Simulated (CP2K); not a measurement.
Input and output of a self-consistent single point for MgF₂ (P4_2/mnm, 6 atoms in the cell) (CP2K).

Method: LDA (Pade form), GPW, DZVP-MOLOPT-SR-GTH basis, GTH-PADE potentials (GTH_POTENTIALS) (CP2K).

```
CELL_PARAMETERS angstrom
      4.73273     0.00000     0.00000
      0.00000     4.73273     0.00000
      0.00000     0.00000     3.12442
ATOMIC_POSITIONS crystal
  Mg 0.00000 0.00000 0.00000
  Mg 0.50000 0.50000 0.50000
  F  0.30300 0.30300 0.00000
  F  0.80300 0.19700 0.50000
  F  0.19700 0.80300 0.50000
  F  0.69700 0.69700 0.00000
```

Reference input (self-consistent single point, DFT PBE, GPW, DZVP-MOLOPT-SR-GTH basis, GTH-PBE potentials (GTH_POTENTIALS)): CUTOFF = 1000 Ry; REL_CUTOFF = 40 Ry; SMEAR/METHOD = FERMI_DIRAC; ELECTRONIC_TEMPERATURE = 232.09 K; KPOINTS/SCHEME = MACDONALD 4 4 6 0.125 0.125 0.08333333333; XC_FUNCTIONAL = PBE; Mg/BASIS_SET = DZVP-MOLOPT-SR-GTH-q10; Mg/POTENTIAL = GTH-PBE-q10; F/BASIS_SET = DZVP-MOLOPT-SR-GTH-q7; F/POTENTIAL = GTH-PBE-q7; METHOD = GPW; EPS_DEFAULT = 1e-11. This run's input differs from it in these lines:

```diff
@@ -43,3 +43,3 @@
     &XC
-      &XC_FUNCTIONAL PBE
+      &XC_FUNCTIONAL PADE
       &END XC_FUNCTIONAL
@@ -78,3 +78,3 @@
       BASIS_SET DZVP-MOLOPT-SR-GTH-q10
-      POTENTIAL GTH-PBE-q10
+      POTENTIAL GTH-PADE-q10
     &END KIND
@@ -82,3 +82,3 @@
       BASIS_SET DZVP-MOLOPT-SR-GTH-q7
-      POTENTIAL GTH-PBE-q7
+      POTENTIAL GTH-PADE-q7
     &END KIND
```

Output, abridged:

```
 SCF WAVEFUNCTION OPTIMIZATION

  Step     Update method      Time    Convergence         Total energy    Change
     1 NoMix/Diag. 0.40E+00      -     1.93736564      -223.6282631384 -2.24E+02
     2 Broy./Diag. 0.40E+00      -     0.05099334      -219.7607448401  3.87E+00
     3 Broy./Diag. 0.40E+00      -     0.03147469      -222.7188541187 -2.96E+00
     4 Broy./Diag. 0.40E+00      -     0.01039800      -223.5558118862 -8.37E-01
     5 Broy./Diag. 0.40E+00      -     0.00259277      -223.4883553875  6.75E-02
     6 Broy./Diag. 0.40E+00      -     0.00113330      -223.6540151697 -1.66E-01
   [... 4 lines left out ...]
    11 Broy./Diag. 0.40E+00      -     0.00003134      -223.5808695017  9.05E-04
    12 Broy./Diag. 0.40E+00      -     0.00000383      -223.5806547051  2.15E-04
    13 Broy./Diag. 0.40E+00      -     0.00000532      -223.5807643338 -1.10E-04
    14 Broy./Diag. 0.40E+00      -     0.00000057      -223.5808006011 -3.63E-05
  *** SCF run converged in    14 steps ***

  Overlap energy of the core charge distribution:               0.00000000000000
  Self energy of the core charge distribution:               -520.46997355282429
  Core Hamiltonian energy:                                    153.00135757600904
  Hartree energy:                                             179.09925003930172
  Exchange-correlation energy:                                -35.21143466362722
  Electronic entropic energy:                                  -0.00000000000000
  Fermi energy:                                                 0.03990722066169

  Total energy:                                              -223.58080060114077
  Total energy (extrapolated to T->0):                       -223.58080060114077

                     Mulliken Population Analysis

   [... lines left out ...]

 STRESS| Analytical stress tensor [bar]
 STRESS|                        x                   y                   z
 STRESS|      x       -7.80131127737E+04   4.95853166091E-04  -4.78222582449E-05
 STRESS|      y        4.95853166091E-04  -7.80131127736E+04  -4.78134984214E-05
 STRESS|      z       -4.78222582449E-05  -4.78134984214E-05  -7.10958331558E+04
 STRESS| 1/3 Trace                                            -7.57073529010E+04
```

The run converged in 14 iterations. Against the reference run the pressure goes from 0.28 to -7.57 GPa, the largest force goes from 0.029 to 0.123 eV/Å and the gap on the mesh goes from 6.501 to 6.159 eV.

The starting cell has typed, rounded lattice constants, without a prior relaxation at this level. Its lattice was rescaled by a random factor within 2.5 % of one. Values carry the incompleteness of an atom-centred basis. With a pressure of about -8 GPa the cell is away from its equilibrium volume at this level.
